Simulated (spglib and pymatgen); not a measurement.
## MgAgF₃ in R-3c

```cif
data_Ag6F18Mg6
_chemical_formula_sum 'Mg6 Ag6 F18'
_space_group_name_H-M_alt 'R-3c :H'
_space_group_IT_number 167
_space_group_name_Hall '-R 3 2"c'
_cell_length_a 5.51508
_cell_length_b 5.51508
_cell_length_c 13.54928
_cell_angle_alpha 90.000
_cell_angle_beta 90.000
_cell_angle_gamma 120.000
loop_
_atom_site_label
_atom_site_type_symbol
_atom_site_symmetry_multiplicity
_atom_site_Wyckoff_symbol
_atom_site_fract_x
_atom_site_fract_y
_atom_site_fract_z
_atom_site_occupancy
Mg1 Mg 6 b 0.00000 0.00000 0.00000 1
Ag1 Ag 6 a 0.00000 0.00000 0.25000 1
F1 F 18 e 0.43842 0.43842 0.25000 1
```

### Question
Decompose the zone-centre vibrations into irreducible representations and say which are IR or Raman active.

### Answer
Point group -3m, 10 atoms in the primitive cell, 30 modes. Γ = A1g + 3A2g + 4Eg + 2A1u + 4A2u + 6Eu. Acoustic: A2u + Eu. IR active: 3A2u + 5Eu. Raman active: A1g + 4Eg. Silent: 3A2g + 2A1u. (Labels as in phonopy's character tables, standard setting.)

Coordinates from mp-998418 of the Materials Project (computed, not measured). Analysis: spglib and pymatgen, 0.01 Å.
